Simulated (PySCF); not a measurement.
Gas-phase reaction: 2 ZnF2 + 2 C2H6 + C2H2 (acetylene) = 2 ZnCH3 + 4 CH2F

Method: PySCF energies plus ideal-gas RRHO corrections (1 bar). † marks an energy on the PBE0/def2-TZVP geometry and frequencies; other levels use their own. MP2 freezes the core. 6-31G* has spherical d functions here. Open shells (unrestricted): ZnCH3 (multiplicity 2), CH2F (multiplicity 2); the rest are closed-shell singlets. B3LYP is the form with VWN-RPA correlation. Zn: all electrons, no relativistic terms. ZnCH3, CH2F: computed as isolated molecules; such fragments, hydroxides, amides, oligomers or adducts are transient or little studied in the gas. MP2 isn't extrapolated to the basis-set limit; its ΔH°(298 K) is 1259.1 kJ in def2-SVP and 1271.0 kJ in def2-TZVPP. The harmonic model lacks anharmonicity and excited electronic states, which grow with temperature; levels with a mode under 35 cm⁻¹ are left out. Internal rotation in C2H6 is treated as a harmonic vibration of one conformer, which makes the entropy rough.

```tsv
level	ΔE electronic, kJ	ΔH°(298 K), kJ	ΔS°(298 K), J/K	ΔG°(1000 K), kJ
B3LYP/6-31G*	1259	1222	283	939
B3LYP/def2-TZVP†	1171	1133	292	840
BLYP/def2-TZVP†	1163	1125	292	833
HF/def2-TZVP†	969	931	292	639
M06-2X/def2-TZVP†	1220	1182	292	890
MP2/def2-TZVPP†	1309	1271	292	979
PBE/def2-SVP	1126	1089	291	797
PBE/def2-TZVP†	1163	1125	292	833
PBE0/def2-QZVP†	1185	1147	292	855
r2SCAN/def2-TZVP†	1151	1113	292	821
LDA/def2-TZVP†	1251	1213	292	921
```
ΔH° is lowest at HF/def2-TZVP† and highest at MP2/def2-TZVPP†. No reference value is set beside these.
